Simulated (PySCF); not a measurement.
Gas-phase reaction: 3 SnH2F2 + O3 ⇌ 3 SnO + 6 HF

Computed with PySCF and rigid-rotor harmonic-oscillator thermochemistry at 1 bar. † marks an energy on the PBE0/def2-TZVP geometry and frequencies. MP2 freezes the core. All species are closed-shell singlets. Sn: scalar-relativistic def2 core potential, no spin-orbit coupling. SnH2F2: computed as isolated molecules; such fragments, hydroxides, amides, oligomers or adducts are transient or little studied in the gas. MP2 isn't extrapolated to the basis-set limit; its ΔH°(298 K) is -231.6 kJ in def2-SVP and -385.3 kJ in def2-TZVPP. The harmonic model lacks anharmonicity and excited electronic states, which grow with temperature; levels with a mode under 35 cm⁻¹ are left out. Strong static correlation: O3.

ΔH° and ΔS° at 298 K: MP2/def2-SVP† -232 kJ, 624 J/K; MP2/def2-TZVPP† -385 kJ, 624 J/K; PBE/def2-TZVP† -191 kJ, 624 J/K.

Task: With the heat capacities included, give log10 K (1 bar) at 500, 1000, 1400, 1600, 1800 K from MP2/def2-SVP†, MP2/def2-TZVPP†, PBE/def2-TZVP†.

Result: 
```json
[
 {"T (K)": "500", "MP2/def2-SVP†": "56.8", "MP2/def2-TZVPP†": "72.9", "PBE/def2-TZVP†": "52.6"},
 {"T (K)": "1000", "MP2/def2-SVP†": "44.5", "MP2/def2-TZVPP†": "52.5", "PBE/def2-TZVP†": "42.3"},
 {"T (K)": "1400", "MP2/def2-SVP†": "40.6", "MP2/def2-TZVPP†": "46.3", "PBE/def2-TZVP†": "39.0"},
 {"T (K)": "1600", "MP2/def2-SVP†": "39.2", "MP2/def2-TZVPP†": "44.3", "PBE/def2-TZVP†": "37.9"},
 {"T (K)": "1800", "MP2/def2-SVP†": "38.2", "MP2/def2-TZVPP†": "42.6", "PBE/def2-TZVP†": "37.0"}
]
```
